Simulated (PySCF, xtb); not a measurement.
SbH2F, SMILES [F][SbH2].

Harmonic wavenumbers (cm⁻¹) from GFN2-xTB in xtb at its own minimum, in rising order: 404, 541, 571, 840, 1609, 1670.

Task: What does PBE0-D3(BJ)/def2-TZVP (PySCF) give at its own minimum? (An estimate is asked for; the answer gives what the named calculation found.)

Result: 610, 644, 676, 846, 1945, 1951. Paired by order, the mean absolute difference is 173 cm⁻¹ and the zero-point energies are 8.1 and 9.5 kcal/mol.
